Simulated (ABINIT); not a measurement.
ABINIT run on Se (P3_121, 3 atoms in the cell): self-consistent single point

Level of theory: PBE, norm-conserving pseudopotentials (PseudoDojo nc-sr-05 PBE standard) (plane waves; ABINIT).

Input:

```
# Se, PseudoDojo nc-sr-05 PBE standard
pp_dirpath "./"
pseudos "Se.upf"
acell 3*1.0
rprim
         4.1769488129   -7.2346875645    0.0000000000
         4.1769488129    7.2346875645    0.0000000000
         0.0000000000    0.0000000000    9.4626523910
natom 3
ntypat 1
znucl 34
typat 1 1 1
xcart
         0.4973278776    0.8613971521    3.3382800000
         3.4260364905    0.0000000000   -0.0000000000
         0.4973278776   -0.8613971521    1.6691400000
      Angstrom
ecut 43
ixc 11
occopt 3
tsmear 0.00036749
nband 31
kptopt 1
ngkpt 6 6 5
nshiftk 1
shiftk 0 0 0
nstep 80
toldfe 1.0e-09
prtwf 0
prtden 0
```

Output (repeated stretches shortened):

```
 Symmetries : space group P3_1 2 1 (#152); Bravais hP (primitive hexag.)

 -outvars: echo values of preprocessed input variables --------
            acell      1.0000000000E+00  1.0000000000E+00  1.0000000000E+00 Bohr
             ecut      4.30000000E+01 Hartree
              ixc          11
         kptrlatt        6    0    0      0    6    0      0    0    5
          kptrlen      4.73132620E+01
            natom           3
            nband          31
            ngfft          50      50      60
             nkpt          27
            nstep          80
             nsym           6
           ntypat           1
           occopt           3
            rprim      4.1769488129E+00 -7.2346875645E+00  0.0000000000E+00
                       4.1769488129E+00  7.2346875645E+00  0.0000000000E+00
                       0.0000000000E+00  0.0000000000E+00  9.4626523910E+00
          spgroup         152
           toldfe      1.00000000E-09 Hartree
           tsmear      3.67490000E-04 Hartree
            typat      1  1  1
             xred      1.4501896998E-09  2.2500000097E-01  6.6666666812E-01
                       7.7500000193E-01  7.7500000193E-01  1.4560479396E-09
                       2.2500000097E-01  1.4501896998E-09  3.3333333479E-01
            znucl       34.00000

== DATASET  1 ==================================================================

 Exchange-correlation functional for the present dataset will be:
  GGA: Perdew-Burke-Ernzerhof functional - ixc=11
 Citation for XC functional:
  J.P.Perdew, K.Burke, M.Ernzerhof, PRL 77, 3865 (1996)

 Real(R)+Recip(G) space primitive vectors, cartesian coordinates (Bohr,Bohr^-1):
 R(1)=  4.1769488 -7.2346876  0.0000000  G(1)=  0.1197046 -0.0691115  0.0000000
 R(2)=  4.1769488  7.2346876  0.0000000  G(2)=  0.1197046  0.0691115  0.0000000
 R(3)=  0.0000000  0.0000000  9.4626524  G(3)=  0.0000000  0.0000000  0.1056786
 Unit cell volume ucvol=  5.7190226E+02 bohr^3
 Angles (23,13,12)=  9.00000000E+01  9.00000000E+01  1.20000000E+02 degrees

 getcut: wavevector=  0.0000  0.0000  0.0000  ngfft=  50  50  60
         ecut(hartree)=     43.000   => boxcut(ratio)=   2.02814

12 -101130 2 -1 1214                          pspcod,pspxc,lmax,lloc,mmax
     nproj     2     2     2

   4.25279801E+03                                ecore*ucvol(ha*bohr**3)

_setup2: Arith. and geom. avg. npw (full set) are    7700.972    7700.960

--- !BeginCycle
solver: {iscf: 7, nstep: 80, nline: 4, wfoptalg: 0, }
tolerances: {toldfe: 1.00E-09, }
...

     iter   Etot(hartree)      deltaE(h)  residm     vres2
 ETOT  1  -361.61383412008    -3.616E+02 2.087E+00 3.419E+01
 ETOT  2  -363.70409859017    -2.090E+00 7.055E-02 2.566E+01
 ETOT  3  -363.70682966838    -2.731E-03 6.222E-03 3.777E+00
 ETOT  4  -363.70718720031    -3.575E-04 2.628E-03 2.468E-01
 ETOT  5  -363.70721067889    -2.348E-05 1.674E-03 2.738E-02
 ETOT  6  -363.70721345774    -2.779E-06 1.035E-03 8.534E-04
 ETOT  7  -363.70721350458    -4.684E-08 1.107E-03 1.518E-05
 ETOT  8  -363.70721350575    -1.172E-09 6.928E-04 7.273E-07
 ETOT  9  -363.70721350578    -3.473E-11 5.802E-04 1.246E-08
 ETOT 10  -363.70721350578     3.297E-12 3.237E-04 2.857E-10

 At SCF step   10, etot is converged :
  for the second time, diff in etot=  3.297E-12 < toldfe=  1.000E-09

 Cartesian components of stress tensor (hartree/bohr^3)
  sigma(1 1)= -2.12462464E-05  sigma(3 2)=  0.00000000E+00
  sigma(2 2)= -2.12462462E-05  sigma(3 1)=  0.00000000E+00
  sigma(3 3)= -4.93283331E-05  sigma(2 1)=  0.00000000E+00

 ----iterations are completed or convergence reached----

 reduced coordinates (array xred) for    3 atoms
       0.000000001450      0.225000000971      0.666666668123
       0.775000001929      0.775000001929      0.000000001456
       0.225000000971      0.000000001450      0.333333334789
 cartesian forces (eV/Angstrom) at end:
    1      0.04659923871949     0.08071224905682    -0.00000000000000
    2     -0.09319847743898    -0.00000000000000    -0.00000000000000
    3      0.04659923871949    -0.08071224905682     0.00000000000000
 frms,max,avg= 5.3808166E-02 9.3198477E-02   0.000E+00  0.000E+00  0.000E+00 e/A
 length scales=  1.000000000000  1.000000000000  1.000000000000 bohr
              =  0.529177208590  0.529177208590  0.529177208590 angstroms
 Fermi (or HOMO) energy (hartree) =   0.13026   Average Vxc (hartree)=  -0.34205
 Eigenvalues (hartree) for nkpt=  27  k points:
 kpt#   1, nband= 31, wtk=  0.00556, kpt=  0.0000  0.0000  0.0000 (reduced coord)
  -1.67681   -1.67681   -1.67566   -1.67547   -1.67547   -1.67376   -1.66691   -1.66673
  -1.66673   -1.66460   -1.66460   -1.66448   -1.66292   -1.66201   -1.66201   -0.47497
  -0.33060   -0.33060   -0.04013   -0.04013   -0.03481    0.02713    0.02713    0.08406
   0.16458    0.16458    0.17607    0.32145    0.33961    0.33961    0.40866
      occupation numbers for kpt#   1
   2.00000    2.00000    2.00000    2.00000    2.00000    2.00000    2.00000    2.00000
   2.00000    2.00000    2.00000    2.00000    2.00000    2.00000    2.00000    2.00000
   2.00000    2.00000    2.00000    2.00000    2.00000    2.00000    2.00000    2.00000
   0.00000    0.00000    0.00000    0.00000    0.00000    0.00000    0.00000
 prteigrs : prtvol=0 or 1, do not print more k-points.

--- !EnergyTerms
comment             : Components of total free energy in Hartree
kinetic             :  2.35197911665029E+02
hartree             :  1.16244417461971E+02
xc                  : -7.25527483427272E+01
Ewald energy        : -1.80814389081012E+02
psp_core            :  7.43623216633576E+00
local_psp           : -3.09824638167908E+02
non_local_psp       : -1.59393999207467E+02
internal            : -3.63707213505778E+02
'-kT*entropy'       :  7.52629089884659E-16
total_energy        : -3.63707213505778E+02
total_energy_eV     : -9.89697659935671E+03
band_energy         : -5.24228244250338E+01
...

-Cartesian components of stress tensor (GPa)         [Pressure=  9.0049E-01 GPa]
- sigma(1 1)= -6.25086045E-01  sigma(3 2)=  0.00000000E+00
- sigma(2 2)= -6.25086039E-01  sigma(3 1)=  0.00000000E+00
- sigma(3 3)= -1.45128942E+00  sigma(2 1)=  0.00000000E+00

 Calculation completed.
```

The run converged in 10 iterations.

The starting cell has typed, rounded lattice constants, without a prior relaxation at this level. Its lattice was rescaled by a random factor within 2.5 % of one.

Cost on one core of a shared machine: roughly 3 min.
